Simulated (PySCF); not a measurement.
Gas-phase reaction: 3 GeHCl₃ + 4 GeH₃ ⇌ 2 GeCl₂ + 5 GeH₃Cl

Computed with PySCF and rigid-rotor harmonic-oscillator thermochemistry at 1 bar. † marks an energy on the PBE0/def2-TZVP geometry and frequencies; other levels use their own. CCSD(T) freezes the core. Open shells (unrestricted): GeH₃ (multiplicity 2); the rest are closed-shell singlets. Ge: all electrons, no relativistic terms. GeH₃: computed as isolated molecules; such fragments, hydroxides, amides, oligomers or adducts are transient or little studied in the gas. CCSD(T) isn't extrapolated to the basis-set limit; its ΔH°(298 K) is -379.7 kJ in def2-SVP and -412.0 kJ in def2-TZVPP. The harmonic model lacks anharmonicity and excited electronic states, which grow with temperature; levels with a mode under 35 cm⁻¹ are left out.

ΔH° and ΔS° at 298 K: CCSD(T)/def2-SVP† -380 kJ, 3 J/K; CCSD(T)/def2-TZVPP† -412 kJ, 3 J/K; HF/def2-TZVP† -309 kJ, 3 J/K; PBE/def2-SVP -441 kJ, 0 J/K.

### Question
With the heat capacities included, give log10 K (1 bar) at 800, 1400, 1600, 1800, 2000 K from CCSD(T)/def2-SVP†, CCSD(T)/def2-TZVPP†, HF/def2-TZVP†, PBE/def2-SVP.

### Answer
| T (K) | CCSD(T)/def2-SVP† | CCSD(T)/def2-TZVPP† | HF/def2-TZVP† | PBE/def2-SVP |
|---|---|---|---|---|
| 800 | 24.5 | 26.7 | 19.9 | 28.4 |
| 1400 | 13.7 | 14.9 | 11.0 | 15.8 |
| 1600 | 11.8 | 12.9 | 9.5 | 13.7 |
| 1800 | 10.4 | 11.4 | 8.4 | 12.1 |
| 2000 | 9.3 | 10.1 | 7.4 | 10.8 |
